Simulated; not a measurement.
Volume per atom (Å³) in related cells

A. BeF2 (P3₁21)
B. BeF2 (P6₂22)

Plane-wave PAW calculations with the program, its default PAW set. Each column's cells are at rest at that level. The structures are the rest points that the relaxations reached, not proven lowest.

```
system    PBE  r2SCAN (own geometry)
------  -----  ---------------------
A       11.95                  10.83
B       12.58                  12.12
```

With PBE the value of B exceeds that of A by 0.63 Å³. With r2SCAN (own geometry) the value of B exceeds that of A by 1.29 Å³.
